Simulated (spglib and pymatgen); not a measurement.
Simulated powder pattern, Cu Kα, λ = 1.54184 Å (kinematic, ideal powder, no thermal factors, no anomalous dispersion; the 14 strongest lines at most, above 1 %, up to 2θ = 90°):

| 2θ (°) | I/Imax (%) |
|---|---|
| 24.12 | 4.2 |
| 29.65 | 100 |
| 34.37 | 60 |
| 42.43 | 1.6 |
| 49.40 | 42 |
| 58.68 | 43 |
| 61.57 | 14 |
| 72.45 | 6.4 |
| 80.18 | 18 |
| 82.71 | 18 |

Q: Pick the candidate that matches the pattern.
(A) Sr2H3NO6, P-62m (No. 189), a = b = 6.7043 Å, c = 3.5915 Å, α = β = 90.00°, γ = 120.00°
(B) Sr6Sn2NF, Fm-3m (No. 225), a = b = c = 10.5073 Å, α = β = γ = 90.00°
(C) SrTaNO2, I4/mcm (No. 140), a = b = 5.6765 Å, c = 8.2526 Å, α = β = γ = 90.00°
(D) Sr6Sn2NO, Fm-3m (No. 225), a = b = c = 10.4360 Å, α = β = γ = 90.00°

A: D, Sr6Sn2NO, Fm-3m (No. 225), a = b = c = 10.4360 Å, α = β = γ = 90.00°

Other candidates: SrTaNO2, DFT-relaxed, Materials Project mp-552454; Sr6Sn2NF, DFT-relaxed, Materials Project mp-989592; Sr2H3NO6, DFT-relaxed, Materials Project mp-1095649.

Coordinates from mp-989540 of the Materials Project (computed, not measured). Worked out with spglib and pymatgen to 0.01 Å.
